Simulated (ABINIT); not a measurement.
ABINIT run on C (Imma, 2 atoms in the cell): self-consistent single point.

Method: PBE, PAW (JTH v2.0 PBE PAW) (plane waves; ABINIT).

The change in words: 1 x 1 x 1 supercell, one C atom moved by 0.02 angstrom along z; kptopt: 1 → 2. Reference geometry:
```
C
1.0
    0.00000     1.79242     1.79242
    1.79242     0.00000     1.79242
    1.79242     1.79242     0.00000
C
2
Cartesian
  0.00000   0.00000   0.00000
  0.89621   0.89621   0.89621
```

Reference input (self-consistent single point, DFT, PBE, plane waves, PAW (JTH v2.0 PBE PAW)): pseudos = [C.GGA_PBE-JTH.xml]; ecut = 21 Ha; pawecutdg = 42 Ha; pawxcdev = 0; occopt = 3; tsmear = 0.01 eV; ngkpt = 12 12 12; nshiftk = 1; shiftk = 0 0 0; potentials = JTH v2.0 PBE PAW; nband = 9; kptopt = 1. This run's input differs from it in these lines:

```diff
@@ -13,4 +13,5 @@
 xred
-         0.0000000000    0.0000000000    0.0000000000
+         0.0055790000    0.0055790000    0.9944210000
          0.2500000000    0.2500000000    0.2500000000
+nsym 1
 ecut 21 Ha
@@ -22,3 +23,3 @@
 nband 9
-kptopt 1
+kptopt 2
 ngkpt 12 12 12
```

Output, abridged:

```
 Symmetries : space group P1 (#  1); Bravais aP (primitive triclinic)

 -outvars: echo values of preprocessed input variables --------
            acell      1.8897261329E+00  1.8897261329E+00  1.8897261329E+00 Bohr
             ecut      2.10000000E+01 Hartree
           enunit           1
              ixc     -101130
           kptopt           2
         kptrlatt       12    0    0      0   12    0      0    0   12
          kptrlen      5.74823361E+01
            natom           2
            nband           9
            ngfft          20      20      20
          ngfftdg          30      30      30
             nkpt         868
            nstep          50
             nsym           1
           ntypat           1
[... 115087 characters left out ...]
667E-01 -4.16666667E-01  3.33333333E-01
                      -8.33333333E-02 -4.16666667E-01  3.33333333E-01
                       0.00000000E+00 -3.33333333E-01  3.33333333E-01
   [... 265 lines left out ...]
           kptopt           2
         kptrlatt       12    0    0      0   12    0      0    0   12
          kptrlen      5.74823361E+01
            natom           2
            nband           9
            ngfft          20      20      20
          ngfftdg          30      30      30
             nkpt         868
            nstep          50
             nsym           1
           ntypat           1
           occopt           3
        pawecutdg      4.20000000E+01 Hartree
          pawovlp     -1.0000000000E+00
         pawxcdev           0
            rprim     -0.0000000000E+00  1.7924180000E+00  1.7924180000E+00
                       1.7924180000E+00 -0.0000000000E+00  1.7924180000E+00
                       1.7924180000E+00  1.7924180000E+00 -0.0000000000E+00
          spgroup           1
           toldfe      1.00000000E-09 Hartree
           tsmear      3.67493254E-04 Hartree
            typat      1  1
           useylm           1
             xred      5.5790000000E-03  5.5790000000E-03  9.9442100000E-01
                       2.5000000000E-01  2.5000000000E-01  2.5000000000E-01
            znucl        6.00000

 The spacegroup number, the magnetic point group, and/or the number of symmetries
 have changed between the initial recognition based on the input file
 and a postprocessing based on the final acell, rprim, and xred.
 More details in the log file.
```

The run converged in 10 iterations. Against the reference run the free energy rises by 3.5 meV/atom, the pressure goes from -5.22 to -5.09 GPa, the largest force goes from 0.000 to 0.711 eV/Å and the gap on the mesh goes from 4.115 to 3.805 eV.

The starting cell has typed, rounded lattice constants, without a prior relaxation at this level. Its lattice was rescaled by up to half a per cent. For this run, on top of that: 1 x 1 x 1 supercell, one C atom moved by 0.02 angstrom along z. With a pressure of about -5 GPa the cell is away from its equilibrium volume at this level.

Cost on one core of a shared machine: roughly 80 s.
